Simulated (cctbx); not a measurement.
# Absolute structure of PrZnN2

Space group Amm2 (no. 38), a = 3.9630 Å, b = 4.6000 Å, c = 6.1880 Å, α = 90.00°, β = 90.00°, γ = 90.00°.

| atom | mult. | x | y | z | Ueq (Å²) |
| --- | --- | --- | --- | --- | --- |
| Pr1 | 2 | 0 | 1/2 | 0.5231 | 0.0052 |
| Zn1 | 2 | 1/2 | 1/2 | 0.1165 | 0.0088 |
| N1 | 4 | 1/2 | 0.3423 | 0.8107 | 0.0106 |

The model was made for the exercise: a known structure type with other elements put in, its volume estimated, not relaxed; displacement parameters are assumed.

Data sets are simulated with cctbx and refined with Bijvoet mates kept apart; Flack x is then fitted as the share of an inverted twin with the atoms fixed, Hooft y from the Bijvoet differences. The group is acentric but holds improper operations, so there is an absolute structure (orientation) and no hand.

Untwinned crystal. What Flack and Hooft values should come out?

| λ (Å) | extinction (unmodelled) | d min (Å) | top counts | error (%) | model | R1 | Flack x | s.u. | Hooft y | s.u. | pairs |
| --- | --- | --- | --- | --- | --- | --- | --- | --- | --- | --- | --- |
| 0.71073 | 0.3 | 0.77 | 70000 | 1.5 | as given | 0.0072 | 0.03 | 0.06 | 0.041 | 0.040 | 72 |
| 0.71073 | 0.3 | 0.77 | 70000 | 1.5 | inverted | 0.0119 | 0.98 | 0.06 | 0.965 | 0.041 | 72 |
| 1.54184 | 0.1 | 0.83 | 70000 | 2 | as given | 0.0059 | 0.003 | 0.003 | 0.001 | 0.004 | 62 |

With Mo Kα, x is within 3 s.u. of 0, so the absolute structure is right, though an s.u. above 0.04 can't exclude a small twin share. With Cu Kα, x is within 3 s.u. of 0, so the absolute structure is right. Inverting the model turns x into about 1 − x.

A further crystal gives:

| λ (Å) | extinction (unmodelled) | d min (Å) | top counts | error (%) | model | R1 | Flack x | s.u. | Hooft y | s.u. | pairs |
| --- | --- | --- | --- | --- | --- | --- | --- | --- | --- | --- | --- |
| 0.6889 | 0 | 0.6 | 70000 | 3 | as given | 0.0084 | 0.33 | 0.04 | 0.305 | 0.041 | 156 |

**Question.** What is it?

It was simulated as an inversion twin with a fraction 0.3 of the inverted domain. Flack x is over 3 s.u. from both 0 and 1 and reads that fraction.

Measured cost of this study's runs, whether or not they are used above (cctbx, PrZnN2), all on 1 thread of Arm Neoverse N1, shared host:

| run | runs | wall time |
| --- | --- | --- |
| simulated reflections | 3 | 0.39 to 0.41 s each |
| refinement | 3 | 0.61 to 0.64 s each |
| refinement (altered settings) | 1 | 0.58 s |
